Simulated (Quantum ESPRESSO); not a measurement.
```xyz
8
Lattice="3.9812 0.0000 0.0000 0.0000 3.9812 0.0000 0.0000 0.0000 8.9475" Properties=species:S:1:pos:R:3 pbc="T T T"
Li     1.9906     1.9906     4.4738
Li     0.0000     0.0000     4.4738
La     0.0000     1.9906     7.6671
La     1.9906     0.0000     1.2804
S      1.9906     0.0000     5.9176
S      0.0000     1.9906     3.0300
O      0.0000     0.0000     0.0000
O      1.9906     1.9906     0.0000
```
The cell was made here from a computed Materials Project entry: strained by +2 % along the unique axis and by -1 % across it, atoms relaxed (PBE without dispersion, pw.x of a modified build of Quantum ESPRESSO, symmetry kept). The parent is LiLaSO in P4/nmm; whether this form has been observed was not checked. Stability against distortions was not tested. The run has no spin polarisation.

A lattice sum over point charges, one formal value an element (Li +1, La +3, S -2, O -2), with no Sternheimer factor, costs far less than a self-consistent run. Taken along the main axis of each site's self-consistent tensor, it gives:

```tsv
site	V along that axis, point charges (a.u.)
La (atoms 3, 4)	0.014
S (atoms 5, 6)	-0.012
O (atoms 7, 8)	0.020
```

Task: How do the values of a PBE PAW density (pw.x of Quantum ESPRESSO, JTH datasets) with the all-electron reconstruction of Petrilli and co-workers compare?

Result: 
```
site  Vzz, PAW (a.u.)  PAW over point charges
----  ---------------  ----------------------
La              0.747                      52
S              -0.056                     4.6
O               0.096                     4.9
```
  Cores are frozen. Against all-electron runs on small test molecules, this scheme's |Vzz| missed by −3 % on S, −2 to +6 % on O. La had no test against all-electron runs. Spin–orbit coupling is left out, a limit on La.
